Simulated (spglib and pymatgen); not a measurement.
A powder of Gd2Fe17C3 is trigonal.

Simulated powder pattern, Cu Kα, λ = 1.54184 Å (kinematic, ideal powder, no thermal factors, no anomalous dispersion; the 18 strongest lines at most, above 1 %, up to 2θ = 90°):

| 2θ (°) | I/Imax (%) |
|---|---|
| 29.79 | 42 |
| 32.36 | 11 |
| 34.74 | 9.4 |
| 35.89 | 40 |
| 37.51 | 27 |
| 41.68 | 74 |
| 42.16 | 100 |
| 43.12 | 17 |
| 43.56 | 34 |
| 43.58 | 18 |
| 47.31 | 15 |
| 60.78 | 21 |
| 61.47 | 10 |
| 61.53 | 11 |
| 61.87 | 19 |
| 68.81 | 14 |
| 76.09 | 17 |
| 79.01 | 16 |

Problem. Assign Miller indices and find the cell.

Solution. Centring R, a = 8.667 Å, b = 8.667 Å, c = 12.467 Å, α = 90.00°, β = 90.00°, γ = 120.00°. Lines: 29.79° (1 1 -2 3), 32.36° (2 1 -3 1), 34.74° (1 2 -3 2), 35.89° (3 0 -3 0), 37.51° (0 2 -2 4), 41.68° (2 2 -4 0), 42.16° (3 0 -3 3)+(0 3 -3 3), 43.12° (2 1 -3 4), 43.56° (0006), 43.58° (2 0 -2 5), 47.31° (2 2 -4 3), 60.78° (1 4 -5 3)+(4 1 -5 3), 61.47° (2 1 -3 7), 61.53° (3 2 -5 4), 61.87° (2 2 -4 6), 68.81° (3 3 -6 3), 76.09° (6 0 -6 0), 79.01° (3 0 -3 9)+(0 3 -3 9). The structure behind the pattern has space group R-3m, hexagonal axes (No. 166); the lines alone need not fix it.

Structure: Materials Project mp-1191346, relaxed with DFT. By spglib and pymatgen, symprec 0.01 Å.
